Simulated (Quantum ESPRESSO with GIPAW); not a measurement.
# Solid-state NMR of BaSr3O4 by GIPAW

Wanted: NMR shieldings for each site of BaSr3O4.

Calculated with Quantum ESPRESSO with GIPAW 8.0dev (patched build); DFT, PBEsol, plane-wave PAW (pslibrary 1.0.0 recipes), scalar-relativistic, GIPAW; a patched development version of the program.

## (1) Set-up

The structure is cubic, space group Pm-3m (No. 221). Conventional cell: a = 5.328 Å, b = 5.328 Å, c = 5.328 Å, α = 90.00°, β = 90.00°, γ = 90.00°. Ba has 6 O at 2.66 Å nearest. Nearest to Sr lie 6 O at 2.66 Å. Nearest to O lie 6 Sr at 2.66 Å. O has 4 Sr at 2.66 Å and 2 Ba at 2.66 Å nearest. Farther neighbours and most contacts between anions are not listed.

The cell is a computed entry of the Materials Project; it need not be the form that is stable at ambient conditions.

## (2) Self-consistent run

The shielding is a linear response of the occupied states, which this run provides. It is converged far beyond what an energy needs, since the response uses the wavefunctions themselves. No empty states are asked for: the response is solved without them. The mesh has a spacing of 0.24 Å⁻¹ at most. The PAW files were made with ld1.x from the pslibrary 1.0.0 recipes, with GIPAW reconstruction switched on.

File scf.in:

```
&control
  calculation = 'scf'
  prefix = 'x'
  outdir = './tmp/'
  pseudo_dir = './'
/
&system
  ibrav = 0
  nat = 8
  ntyp = 3
  ecutwfc = 55
  ecutrho = 330
  nbnd = 32
/
&electrons
  conv_thr = 1.0d-10
  mixing_beta = 0.7
  electron_maxstep = 100
/
ATOMIC_SPECIES
  Ba 137.327 Ba.pbesol-spn-kjpaw_psl.1.0.0-gipaw.UPF
  Sr 87.620 Sr.pbesol-spn-kjpaw_psl.1.0.0-gipaw.UPF
  O 15.999 O.pbesol-n-kjpaw_psl.1.0.0-gipaw.UPF
CELL_PARAMETERS angstrom
  5.32769500 0.00000000 0.00000000
  0.00000000 5.32769500 0.00000000
  0.00000000 0.00000000 5.32769500
ATOMIC_POSITIONS crystal
  Ba 0.50000000 0.50000000 0.50000000
  Sr 0.00000000 0.00000000 0.50000000
  Sr 0.00000000 0.50000000 0.00000000
  Sr 0.50000000 0.00000000 0.00000000
  O 0.00000000 0.00000000 0.00000000
  O 0.50000000 0.50000000 0.00000000
  O 0.50000000 0.00000000 0.50000000
  O 0.00000000 0.50000000 0.50000000
K_POINTS automatic
  5 5 5 1 1 1
```

The run is started by

```sh
mpirun -np 4 pw.x -nk 4 -in scf.in > scf.out
```

What it wrote:

```text
[...]
as large as its charge; the limit is 4.5
     Functions over the limit replaced by smooth ones with the moment of the charge, as mend_augmentation asks: 4
     This moves results (see INPUT_PW). Waves and levels in the save fit builds from 8.0dev_s219 on
     using ibrav=0 with symmetry is DISCOURAGED, use correct ibrav instead

     bravais-lattice index     =            0
     lattice parameter (alat)  =      10.0679  a.u.
     unit-cell volume          =    1020.5039 (a.u.)^3
     number of atoms/cell      =            8
     number of atomic types    =            3
     number of electrons       =        64.00
     number of Kohn-Sham states=           32
     kinetic-energy cutoff     =      55.0000  Ry
     charge density cutoff     =     330.0000  Ry
     scf convergence threshold =      1.0E-10
     mixing beta               =       0.7000
     number of iterations used =            8  plain     mixing
     Exchange-correlation= SLA-PW-PSX-PSC
                           (   1   4  10   8   0   0   0)
[...]
Ba               10.00   137.32700     Ba( 1.00)
     Sr               10.00    87.62000     Sr( 1.00)
     O                 6.00    15.99900     O ( 1.00)

     48 Sym. Ops., with inversion, found
[...]
number of k points=    10
[...]
Dense  grid:   103311 G-vectors     FFT dimensions: (  60,  60,  60)

     Smooth grid:    56115 G-vectors     FFT dimensions: (  48,  48,  48)

     Check: negative core charge=   -0.000003

     Initial potential from superposition of free atoms

     starting charge      63.9631, renormalised to      64.0000
     Starting wfcs are   45 randomized atomic wfcs

     Self-consistent Calculation

     iteration #  1     ecut=    55.00 Ry     beta= 0.70
     Davidson diagonalization with overlap
     ethr =  1.00E-02,  avg # of iterations =  1.0

     total energy              =   -1361.78462744 Ry
     estimated scf accuracy    <       3.83429235 Ry

     iteration #  2     ecut=    55.00 Ry     beta= 0.70
     Davidson diagonalization with overlap
     ethr =  5.99E-03,  avg # of iterations =  6.4

     total energy              =   -1362.61732171 Ry
     estimated scf accuracy    <      13.79486795 Ry

     iteration #  3     ecut=    55.00 Ry     beta= 0.70
     Davidson diagonalization with overlap
     ethr =  5.99E-03,  avg # of iterations =  4.8

     total energy              =   -1363.87566272 Ry
     estimated scf accuracy    <       0.80914038 Ry

[...]
total energy              =   -1364.47235615 Ry
[...]
iteration # 52     ecut=    55.00 Ry     beta= 0.70
     Davidson diagonalization with overlap
     ethr =  4.28E-13,  avg # of iterations =  1.8

     total energy              =   -1364.47235615 Ry
     estimated scf accuracy    <          1.2E-10 Ry

     iteration # 53     ecut=    55.00 Ry     beta= 0.70
     Davidson diagonalization with overlap
     ethr =  1.82E-13,  avg # of iterations =  5.9

     End of self-consistent calculation
     [one-electron energies left out]

!    total energy              =   -1364.47235615 Ry
     total all-electron energy =    -35931.820180 Ry
     estimated scf accuracy    <          1.0E-11 Ry

     The total energy is the sum of the following terms:
     one-electron contribution =     -58.13493797 Ry
     hartree contribution      =      67.09275625 Ry
     xc contribution           =    -104.71636694 Ry
     ewald contribution        =    -299.68925203 Ry
     one-center paw contrib.   =    -969.02455545 Ry

     convergence has been achieved in  53 iterations
[...]
JOB DONE.
```

Elapsed: 100 s, on 4 MPI ranks of Intel Xeon at 2.60GHz (Ice Lake), shared host; peak memory 0.9 GiB; 6.6 min of CPU time.

It converged in 53 cycles to an estimated accuracy of 1e-11 Ry, on 10 irreducible k-points.

## (3) GIPAW: job nmr

A uniform field breaks periodicity, so gipaw.x applies it as a wave of small q and takes the limit. It solves for the first-order states, builds the induced current and gets the field at each nucleus by Biot–Savart; the PAW spheres add what the smooth waves miss near the nuclei. pawproj makes the reconstruction use the PAW data sets' own projectors.

File nmr.in:

```
&inputgipaw
  job = 'nmr'
  prefix = 'x'
  tmp_dir = './tmp/'
  restart_mode = 'from_scratch'
  verbosity = 'low'
  q_gipaw = 0.01
  spline_ps = .true.
  conv_threshold = 1.0d-11
  use_nmr_macroscopic_shape = .false.
  pawproj(1) = .true.
  pawproj(2) = .true.
  pawproj(3) = .true.
/
```

The run is started by

```sh
mpirun -np 4 gipaw.x -in nmr.in > nmr.out
```

What it wrote:

```text
[banner, memory and clock lines left out]
[a note of our patched build left out]

     Parallelizing q-star over 1 images

     IMPORTANT: XC functional enforced from input :
     Exchange-correlation= PBESOL
                           (   1   4  10   8   0   0   0)
     Any further DFT definition will be discarded
     Please, verify this is what you really want

     In Ba.pbesol-spn-kjpaw_psl.1.0.0-gipaw.UPF the largest augmentation function (projectors 4 and 5, L = 2) is 20.3 times
     as large as its charge; the limit is 4.5
     Functions over the limit replaced by smooth ones with the moment of the charge, as in the saved run: 4

     Check: negative core charge=   -0.000003
[...]
projs nearly linearly dependent: l=0  n1,n2= 1, 2  s=  0.99040722
[...]
projs nearly linearly dependent: l=0  n1,n2= 1, 2  s=  0.99265140
[...]
alpha_pv=     65.9702 eV

     spline_ps is .false., expect some extrapolation errors

     q-space interpolation up to    66.00 Rydberg

     GIPAW job: nmr
     NMR macroscopic correction: no
[...]
Computing the magnetic susceptibility     isolve=0    ethr=  0.1000E-10
     Starting from scratch
     k-point #    1 of    10      pool #  1    cpu time:       2.4
[...]
End of magnetic susceptibility calculation

     f-sum rule (1st term):
           -69.5541          0.0000          0.0000
             0.0000        -69.5541          0.0000
             0.0000          0.0000        -69.5541

     f-sum rule (2nd term):
            -0.6114          0.0000          0.0000
             0.0000         -0.6114          0.0000
             0.0000          0.0000         -0.6114

     f-sum rule (should be   -70.1820):
           -70.1654          0.0000          0.0000
             0.0000        -70.1654          0.0000
             0.0000          0.0000        -70.1654

[... susceptibilities left out ...]
     Contributions to the NMR chemical shifts: -------------------------------

     Macroscopic shape contribution in ppm:                    0.00
             0.0000          0.0000          0.0000
             0.0000          0.0000          0.0000
             0.0000          0.0000          0.0000

     Core contribution in ppm:

     Atom  1  Ba  pos: (  0.500000  0.500000  0.500000)  core sigma:        6128.20
     Atom  2  Sr  pos: (  0.000000  0.000000  0.500000)  core sigma:        3439.71
     Atom  3  Sr  pos: (  0.000000  0.500000  0.000000)  core sigma:        3439.71
     Atom  4  Sr  pos: (  0.500000  0.000000  0.000000)  core sigma:        3439.71
     Atom  5  O   pos: (  0.000000  0.000000  0.000000)  core sigma:         270.50
     Atom  6  O   pos: (  0.500000  0.500000  0.000000)  core sigma:         270.50
     Atom  7  O   pos: (  0.500000  0.000000  0.500000)  core sigma:         270.50
     Atom  8  O   pos: (  0.000000  0.500000  0.500000)  core sigma:         270.50

     Bare contribution in ppm:

     Atom  1  Ba  pos: (  0.500000  0.500000  0.500000)  bare sigma:          78.23
[...]
Atom  2  Sr  pos: (  0.000000  0.000000  0.500000)  bare sigma:          85.64
[...]
Atom  3  Sr  pos: (  0.000000  0.500000  0.000000)  bare sigma:          85.64
[...]
Atom  4  Sr  pos: (  0.500000  0.000000  0.000000)  bare sigma:          85.64
[...]
Atom  5  O   pos: (  0.000000  0.000000  0.000000)  bare sigma:         -67.46
[...]
Atom  6  O   pos: (  0.500000  0.500000  0.000000)  bare sigma:         -96.89
[...]
Atom  7  O   pos: (  0.500000  0.000000  0.500000)  bare sigma:         -96.89
[...]
Atom  8  O   pos: (  0.000000  0.500000  0.500000)  bare sigma:         -96.89
[...]
Diamagnetic contribution in ppm:

     Atom  1  Ba  pos: (  0.500000  0.500000  0.500000)  dia sigma:         -38.61
[...]
Atom  2  Sr  pos: (  0.000000  0.000000  0.500000)  dia sigma:         -26.22
[...]
Atom  3  Sr  pos: (  0.000000  0.500000  0.000000)  dia sigma:         -26.22
[...]
Atom  4  Sr  pos: (  0.500000  0.000000  0.000000)  dia sigma:         -26.22
[...]
Atom  5  O   pos: (  0.000000  0.000000  0.000000)  dia sigma:          16.94
[...]
Atom  6  O   pos: (  0.500000  0.500000  0.000000)  dia sigma:          16.99
[...]
Atom  7  O   pos: (  0.500000  0.000000  0.500000)  dia sigma:          16.99
[...]
Atom  8  O   pos: (  0.000000  0.500000  0.500000)  dia sigma:          16.99
[...]
Paramagnetic contribution in ppm:

     Atom  1  Ba  pos: (  0.500000  0.500000  0.500000)  para sigma:       -4298.30
[...]
Atom  2  Sr  pos: (  0.000000  0.000000  0.500000)  para sigma:       -1627.44
[...]
Atom  3  Sr  pos: (  0.000000  0.500000  0.000000)  para sigma:       -1627.44
[...]
Atom  4  Sr  pos: (  0.500000  0.000000  0.000000)  para sigma:       -1627.44
[...]
Atom  5  O   pos: (  0.000000  0.000000  0.000000)  para sigma:        -207.59
[...]
Atom  6  O   pos: (  0.500000  0.500000  0.000000)  para sigma:        -282.41
[...]
Atom  7  O   pos: (  0.500000  0.000000  0.500000)  para sigma:        -282.41
[...]
Atom  8  O   pos: (  0.000000  0.500000  0.500000)  para sigma:        -282.41
[...]
Paramagnetic US occ-occ contribution in ppm:

     Atom  1  Ba  pos: (  0.500000  0.500000  0.500000)  para_oo sigma:         -12.39
[...]
Atom  2  Sr  pos: (  0.000000  0.000000  0.500000)  para_oo sigma:          -4.31
[...]
Atom  3  Sr  pos: (  0.000000  0.500000  0.000000)  para_oo sigma:          -4.31
[...]
Atom  4  Sr  pos: (  0.500000  0.000000  0.000000)  para_oo sigma:          -4.31
[...]
Atom  5  O   pos: (  0.000000  0.000000  0.000000)  para_oo sigma:           0.36
[...]
Atom  6  O   pos: (  0.500000  0.500000  0.000000)  para_oo sigma:           1.15
[...]
Atom  7  O   pos: (  0.500000  0.000000  0.500000)  para_oo sigma:           1.15
[...]
Atom  8  O   pos: (  0.000000  0.500000  0.500000)  para_oo sigma:           1.15
[...]
Paramagnetic US L_R Q_R contribution in ppm:

     Atom  1  Ba  pos: (  0.500000  0.500000  0.500000)  para_lq sigma:        2424.70
[...]
Atom  2  Sr  pos: (  0.000000  0.000000  0.500000)  para_lq sigma:         791.82
[...]
Atom  3  Sr  pos: (  0.000000  0.500000  0.000000)  para_lq sigma:         791.82
[...]
Atom  4  Sr  pos: (  0.500000  0.000000  0.000000)  para_lq sigma:         791.82
[...]
Atom  5  O   pos: (  0.000000  0.000000  0.000000)  para_lq sigma:        -224.38
[...]
Atom  6  O   pos: (  0.500000  0.500000  0.000000)  para_lq sigma:        -221.53
[...]
Atom  7  O   pos: (  0.500000  0.000000  0.500000)  para_lq sigma:        -221.53
[...]
Atom  8  O   pos: (  0.000000  0.500000  0.500000)  para_lq sigma:        -221.53
[...]
Total NMR chemical shifts in ppm: ---------------------------------------
     (adopting the Simpson convention for anisotropy and asymmetry)-----------

     Atom  1  Ba  pos: (  0.500000  0.500000  0.500000)  Total sigma:        4281.83
          4281.8320          0.0000          0.0000
            -0.0000       4281.8320          0.0000
            -0.0000          0.0000       4281.8320

     Ba      1    anisotropy:      0.00    eta:    0.0000
[...]
Atom  2  Sr  pos: (  0.000000  0.000000  0.500000)  Total sigma:        2659.20
          2661.7574          0.0000          0.0000
            -0.0000       2661.7574          0.0000
            -0.0000         -0.0000       2654.1001

     Sr      2    anisotropy:     -7.66    eta:    0.0000
[...]
Atom  3  Sr  pos: (  0.000000  0.500000  0.000000)  Total sigma:        2659.20
[... its tensor is left out ...]
     Atom  4  Sr  pos: (  0.500000  0.000000  0.000000)  Total sigma:        2659.20
[... its tensor is left out ...]
     Atom  5  O   pos: (  0.000000  0.000000  0.000000)  Total sigma:        -211.63
          -211.6338         -0.0000         -0.0000
            -0.0000       -211.6338         -0.0000
            -0.0000         -0.0000       -211.6338

     O       5    anisotropy:     -0.00    eta:    0.0000
[...]
Atom  6  O   pos: (  0.500000  0.500000  0.000000)  Total sigma:        -312.19
          -360.9766          0.0000         -0.0000
             0.0000       -360.9766         -0.0000
             0.0000          0.0000       -214.6176

     O       6    anisotropy:    146.36    eta:    0.0000
[...]
Atom  7  O   pos: (  0.500000  0.000000  0.500000)  Total sigma:        -312.19
[... its tensor is left out ...]
     Atom  8  O   pos: (  0.000000  0.500000  0.500000)  Total sigma:        -312.19
[... its tensor is left out ...]
```

Elapsed: 4.1 min, on 4 MPI ranks; peak memory 0.59 GiB; 16 min of CPU time.

The f-sum rule is met to 0.017 of 70.2 (0.02 %). Converged shieldings require that this miss be small, but a small miss does not prove them. This build smooths some augmentation functions of the files as it reads them, which, it says, moves results; by how much was not measured here.

From the symmetric part of each tensor, with principal values σ11 ≤ σ22 ≤ σ33: σ_iso is their mean, the span is σ33 − σ11 and the skew 3(σ_iso − σ22)/span. (gipaw.x prints an anisotropy in another convention.)

| site | atom no. | atoms in cell | σ_iso (ppm) | span (ppm) | skew |
| --- | --- | --- | --- | --- | --- |
| Ba | 1 | 1 | 4282 | 0 | - |
| Sr | 2 | 3 | 2659 | 8 | -1.00 |
| O(1) | 5 | 1 | -211.6 | 0.0 | - |
| O(2) | 6 | 3 | -312.2 | 146.4 | 1.00 |

The macroscopic shape term is switched off. For a spherical sample the valence susceptibility of this run would add about 6 ppm to every site, a rough estimate, since the susceptibility converges slowly and lacks part of the PAW terms. Differences within the crystal don't depend on it, but shieldings of different compounds can't be compared to better than a few ppm without it.

Ba and O(1) sit on cubic site symmetry, where the tensor must be isotropic. An axis of order three or more runs through Sr and O(2), so two principal values coincide and the skew is ±1. In this run the largest span is that of O(2) (site symmetry 4/mmm), with principal values -361.0, -361.0 and -214.6 ppm.

17O and 87Sr also have a quadrupolar coupling here. It is not given: on PAW files the efg job of this gipaw.x leaves out the augmentation charge of neighbouring atoms and can miss by tens of per cent.

## (4) NMR parameters by site

Covalently bonded atoms count as neighbours within 1.18 times the sum of their radii. Otherwise a cation's neighbours lie within 1.2 times its shortest bond (1.3 for large cations, each anion's radius taken off where they differ), and an anion's are the cations that count it.

| site | atom no. | atoms in cell | surroundings | bonds (Å) | σ_iso (ppm) |
| --- | --- | --- | --- | --- | --- |
| Ba | 1 | 1 | BaO6 | 2.664 | 4282 |
| Sr | 2 | 3 | SrO6 | 2.664 | 2659 |
| O(1) | 5 | 1 | bound to Sr6 | 2.664 | -211.6 |
| O(2) | 6 | 3 | bound to Ba2Sr4 | 2.664 | -312.2 |

The 2 O sites spread over 100.6 ppm in shielding, from O(2) (least shielded) to O(1).

## (5) What the settings change

Each row names what was changed: another mesh tests the sampling of the zone; GIPAW's default projectors test the reconstruction; another functional shows how far the paramagnetic term hangs on the exchange-correlation form.

Changes of σ_iso (ppm) against the run above (PBEsol, cutoffs 55 and 330 Ry, mesh 5×5×5, 23 min). Times are CPU times of pw.x and gipaw.x together, on 4 MPI ranks of Intel Xeon at 2.60GHz (Ice Lake), shared host; on a shared host they are rough.

| run | CPU time | f-sum miss | Ba | Sr | O(1) | O(2) |
| --- | --- | --- | --- | --- | --- | --- |
| mesh 7×7×7 | 42 min | 2.0e-4 | -3.1 | -0.9 | -1.3 | -1.1 |
| GIPAW's own projectors | 23 min | 0.017 | -15.6 | +1.0 | +0.5 | +0.1 |
| LDA | 20 min | 0.017 | -49.4 | -31.3 | -17.7 | -17.5 |

The largest move is -49.4 ppm, on Ba, from LDA.

## (6) Outcome

| Quantity | Value |
| --- | --- |
| 17O shielding without shape term | -312.2, -211.6 ppm |
| 87Sr shielding without shape term | 2659 ppm |
| 137Ba shielding without shape term | 4282 ppm |

**Reading.** 17O has 2 sites, in the ratio 3:1: O(2) (bound to Ba2Sr4) at a shielding of -312.2 and O(1) (bound to Sr6) at a shielding of -211.6 ppm, shape term left out. A shift needs a reference, δ = σ_ref − σ, fixed on measured compounds; for 17O of this kind at this level too few were at hand, or they scattered too widely about a line, so none is given. Going to mesh 7×7×7 changes no isotropic shielding by more than 3.1 ppm, a first measure of the error left in that respect. A higher cutoff was not carried through on these files. The largest change with the functional is 49.4 ppm in absolute shielding; part of that drops out once each functional has its own reference line. Spin-orbit coupling is missing, which matters for Ba. The scalar-relativistic files are used with non-relativistic response operators, which weighs most on the heavy atoms' own shieldings. This build of gipaw.x prints that it is not audited and that its numbers are no references by themselves. It also reports spline_ps as false although the input sets it; why was not traced.

[Banner, clock, file and message-heading lines were taken out of the pw.x and gipaw.x logs.]

[Logs are printed without paths, hosts, clocks, repeated set-up lines and the standing remarks that a program may print on its own settings, such as how far it seeks lower states.]

[Hosts, paths, dates, database ids (printed as entryN), source tags and the programs' standing remarks are cut or masked in the printed files.]

[Where no reference line passes its bar on scatter, no shift is given, so a measured shift of this compound may stand uncompared.]
